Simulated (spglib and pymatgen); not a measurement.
A powder of PmH is hexagonal.

Simulated powder pattern, Cu Kα, λ = 1.54184 Å (kinematic, ideal powder, no thermal factors, no anomalous dispersion; the 18 strongest lines at most, above 1 %, up to 2θ = 90°):

```
2θ (°)  I/Imax (%)
------  ----------
26.97           24
29.53           25
30.82          100
40.42           16
47.64           21
53.21           22
55.59          3.2
57.05           24
57.82           17
61.30          3.1
64.20          4.1
68.19          3.4
74.17          8.1
78.08           14
81.14          8.5
83.74          4.0
85.46          5.8
88.77          3.6
```

**Question.** What lattice and cell parameters give these lines?

**Answer.** Centring P, a = b = 3.8180 Å, c = 6.0490 Å, α = β = 90.00°, γ = 120.00°. Lines: 26.97° (1 0 -1 0), 29.53° (0002), 30.82° (1 0 -1 1), 40.42° (1 0 -1 2), 47.64° (1 1 -2 0), 53.21° (1 0 -1 3), 55.59° (2 0 -2 0), 57.05° (1 1 -2 2), 57.82° (2 0 -2 1), 61.30° (0004), 64.20° (2 0 -2 2), 68.19° (1 0 -1 4), 74.17° (2 0 -2 3), 78.08° (2 1 -3 1), 81.14° (1 1 -2 4), 83.74° (2 1 -3 2), 85.46° (1 0 -1 5), 88.77° (3 0 -3 0). The structure behind the pattern has space group P6₃mc (No. 186); the lines alone need not fix it.

Coordinates from mp-863656 of the Materials Project (computed, not measured). (spglib and pymatgen; tolerance 0.01 Å.)
